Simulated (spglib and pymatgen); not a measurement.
Simulated powder pattern, Cu Kα, λ = 1.54184 Å (kinematic, ideal powder, no thermal factors, no anomalous dispersion; the 14 strongest lines at most, above 1 %, up to 2θ = 90°):

```csv
2θ (°),I/Imax (%)
16.71,100
17.70,20
17.76,25
22.79,26
24.12,61
30.33,57
33.05,33
33.08,50
33.22,36
36.03,17
36.89,35
38.12,21
44.44,26
50.95,27
```

Problem. Pick the candidate that matches the pattern.
(A) LiV(SiO3)2, C2/c (No. 15), a = 9.6282 Å, b = 8.5926 Å, c = 5.3185 Å, α = γ = 90.00°, β = 109.93°
(B) LiY(WO4)2, P2/c (No. 13), a = 5.0995 Å, b = 5.9423 Å, c = 11.0381 Å, α = γ = 90.00°, β = 113.76°
(C) LiYSiO4, P2₁/c (No. 14), a = 5.4520 Å, b = 6.2510 Å, c = 10.9400 Å, α = γ = 90.00°, β = 113.62°
(D) LiGa(SiO3)2, C2/c (No. 15), a = 9.7376 Å, b = 8.7102 Å, c = 5.3401 Å, α = γ = 90.00°, β = 110.82°

Solution. C, LiYSiO4, P2₁/c (No. 14), a = 5.4520 Å, b = 6.2510 Å, c = 10.9400 Å, α = γ = 90.00°, β = 113.62°

Other candidates: LiV(SiO3)2, DFT-relaxed, Materials Project mp-19043; LiGa(SiO3)2, DFT-relaxed, Materials Project mp-6745; LiY(WO4)2, DFT-relaxed, Materials Project mp-1191085.

The structure is the DFT-relaxed one (GGA, GGA+U or r2SCAN) of Materials Project entry mp-558941. Analysis: spglib and pymatgen, 0.01 Å.
